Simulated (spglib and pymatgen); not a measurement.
# GePd: a form to analyse

```
GePd
1.0
    5.78357     0.00000     0.00000
    0.00000     3.54926     0.00000
    0.00000     0.00000     6.29615
Ge Pd
4 4
Direct
  0.81460   0.75000   0.57781
  0.18540   0.25000   0.42219
  0.68540   0.25000   0.07781
  0.31460   0.75000   0.92219
  0.99622   0.75000   0.19099
  0.00378   0.25000   0.80901
  0.50378   0.25000   0.69099
  0.49622   0.75000   0.30901
```

### Question
Compute the reciprocal basis b1, b2, b3 (a_i·b_j = 2π δ_ij).

### Answer
rows in 1/Å:
```
1.0864  0.0000  0.0000
0.0000  1.7703  0.0000
0.0000  0.0000  0.9979
```

Zone volume 1.919 Å⁻³.

### Question
How many irreducible k-points remain of a Γ-centred 4×6×4 mesh, with time reversal?

### Answer
36 of 96.

Structure: Materials Project mp-1424, relaxed with DFT. (spglib and pymatgen; tolerance 0.01 Å.)
